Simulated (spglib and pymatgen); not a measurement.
In₆WO₁₂: a form to analyse

```cif
data_In18O36W3
_chemical_formula_sum 'In18 W3 O36'
_space_group_name_H-M_alt 'R-3 :H'
_space_group_IT_number 148
_space_group_name_Hall '-R 3'
_cell_length_a 9.53495
_cell_length_b 9.53495
_cell_length_c 8.96939
_cell_angle_alpha 90.000
_cell_angle_beta 90.000
_cell_angle_gamma 120.000
loop_
_atom_site_label
_atom_site_type_symbol
_atom_site_symmetry_multiplicity
_atom_site_Wyckoff_symbol
_atom_site_fract_x
_atom_site_fract_y
_atom_site_fract_z
_atom_site_occupancy
In1 In 18 f 0.11724 0.41764 0.02241 1
W1 W 3 a 0.00000 0.00000 0.00000 1
O1 O 18 f 0.19951 0.21860 0.39436 1
O2 O 18 f 0.17663 0.01624 0.11883 1
```

Question: Which lines does a powder of this crystal give with Cu Kα radiation (λ = 1.54184 Å)?

Answer: Simulated powder pattern, Cu Kα, λ = 1.54184 Å (kinematic, ideal powder, no thermal factors, no anomalous dispersion; the 30 strongest lines at most, above 1 %, up to 2θ = 90°):

| 2θ (°) | d (Å) | I/Imax (%) | hkl |
|---|---|---|---|
| 22.56 | 3.941 | 8.2 | (0 1 -1 2) |
| 23.72 | 3.750 | 10 | (0 2 -2 1) |
| 29.89 | 2.990 | 31 | (0003) |
| 30.32 | 2.948 | 100 | (3 -1 -2 1)+(2 1 -3 1) |
| 32.53 | 2.753 | 3.7 | (3 0 -3 0) |
| 35.03 | 2.562 | 42 | (1 2 -3 2)+(3 -2 -1 2) |
| 35.44 | 2.533 | 3.6 | (2 -1 -1 3)+(1 1 -2 3) |
| 44.42 | 2.040 | 2.7 | (4 -1 -3 2)+(3 1 -4 2) |
| 44.75 | 2.025 | 6.0 | (3 0 -3 3)+(0 3 -3 3) |
| 46.06 | 1.970 | 4.4 | (0 2 -2 4) |
| 50.09 | 1.821 | 26 | (3 -1 -2 4)+(2 1 -3 4) |
| 50.66 | 1.802 | 27 | (4 1 -5 0)+(1 4 -5 0) |
| 52.18 | 1.753 | 2.3 | (0 1 -1 5) |
| 52.43 | 1.745 | 5.8 | (5 -3 -2 2)+(2 3 -5 2) |
| 59.43 | 1.555 | 11 | (1 2 -3 5)+(3 -2 -1 5) |
| 59.94 | 1.543 | 23 | (5 -4 -1 3)+(4 1 -5 3) |
| 60.19 | 1.537 | 12 | (2 4 -6 1)+(6 -4 -2 1) |
| 62.09 | 1.495 | 1.9 | (0006) |
| 63.08 | 1.474 | 9.3 | (6 -2 -4 2)+(4 2 -6 2) |
| 63.59 | 1.463 | 3.1 | (6 -1 -5 1)+(5 1 -6 1) |
| 66.17 | 1.412 | 2.1 | (3 1 -4 5)+(4 -1 -3 5) |
| 66.39 | 1.408 | 2.2 | (1 5 -6 2)+(6 -5 -1 2) |
| 72.58 | 1.303 | 2.6 | (5 -3 -2 5)+(2 3 -5 5) |
| 74.01 | 1.281 | 6.2 | (2 4 -6 4)+(6 -4 -2 4) |
| 81.14 | 1.185 | 3.4 | (3 -1 -2 7)+(2 1 -3 7) |
| 81.81 | 1.177 | 3.7 | (6 -2 -4 5)+(4 2 -6 5) |
| 82.47 | 1.170 | 7.3 | (7 0 -7 1)+(8 -5 -3 1) |
| 84.14 | 1.151 | 5.6 | (4 1 -5 6)+(5 -4 -1 6) |
| 85.02 | 1.141 | 5.7 | (5 3 -8 2)+(0 7 -7 2) |
| 88.26 | 1.107 | 3.0 | (8 -4 -4 3)+(4 4 -8 3) |

Coordinates from mp-20099 of the Materials Project (computed, not measured). Worked out with spglib and pymatgen to 0.01 Å.
